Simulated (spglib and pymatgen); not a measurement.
Space group Pbcm (No. 57); a = 6.089 Å, b = 7.019 Å, c = 10.889 Å, α = β = γ = 90.00°

```csv
atom,site,symmetry,x,y,z
Tb,4c,2..,0.6095,0.2500,0.0000
Tb,4d,..m,0.1333,0.0296,0.2500
Si,4c,2..,0.1146,0.2500,0.0000
Se,4d,..m,0.4288,0.3713,0.2500
O,8e,1,0.2769,0.0694,0.0317
O,8e,1,0.0512,0.7610,0.1203
```

All Si atoms are moved by 0.15 Å along [001], the rest is kept.

### Question
Give the symmetry of the changed crystal and its independent sites.

### Answer
Orthorhombic, point group mm2 (order 4, from 8), Pearson symbol oP32. (No energy is implied.) Sites in one of the equivalent settings:

Space group Pca2₁ (No. 29); a = 7.019 Å, b = 6.089 Å, c = 10.889 Å, α = 90.00°, β = 90.00°, γ = 90.00°

```
atom  site  symmetry       x       y       z
----  ----  --------  ------  ------  ------
Tb      4a         1  0.2500  0.6095  0.0000
Tb      4a         1  0.4704  0.1333  0.2500
Si      4a         1  0.2500  0.1146  0.4862
Se      4a         1  0.1287  0.4288  0.2500
O       4a         1  0.4306  0.2769  0.0317
O       4a         1  0.4306  0.2769  0.4683
O       4a         1  0.7390  0.0512  0.1202
O       4a         1  0.7390  0.0512  0.3798
```

Coordinates from mp-17913 of the Materials Project (computed, not measured). Worked out with spglib and pymatgen to 0.01 Å.
